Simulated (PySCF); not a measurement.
Gas-phase reaction: 2 CH₃I + C₄H₁₀ (isobutane) = I₂ + 2 C₃H₈

Energies from PySCF, thermal terms from the rigid-rotor harmonic-oscillator model, ideal gas at 1 bar. † marks an energy on the PBE0/def2-TZVP geometry and frequencies. CCSD(T) freezes the core. All species are closed-shell singlets. B3LYP is the form with VWN-RPA correlation. I: scalar-relativistic def2 core potential, no spin-orbit coupling. CCSD(T) isn't extrapolated to the basis-set limit. The harmonic model lacks anharmonicity and excited electronic states, which grow with temperature; levels with a mode under 35 cm⁻¹ are left out. Internal rotation in C₄H₁₀ (isobutane), C₃H₈ is treated as a harmonic vibration of one conformer, which makes the entropy rough.

ΔH° and ΔS° at 298 K: B3LYP/def2-TZVP† -50 kJ, -3 J/K; BLYP/def2-TZVP† -49 kJ, -3 J/K; CCSD(T)/def2-SVP† -50 kJ, -3 J/K.

Task: With the heat capacities included, give log10 K (1 bar) at 500, 800, 1600, 2000, 2500 K from B3LYP/def2-TZVP†, BLYP/def2-TZVP†, CCSD(T)/def2-SVP†.

Result: 
```csv
T (K),B3LYP/def2-TZVP†,BLYP/def2-TZVP†,CCSD(T)/def2-SVP†
500,5.0,4.9,5.0
800,3.0,3.0,3.0
1600,1.4,1.3,1.4
2000,1.1,1.0,1.1
2500,0.8,0.8,0.8
```
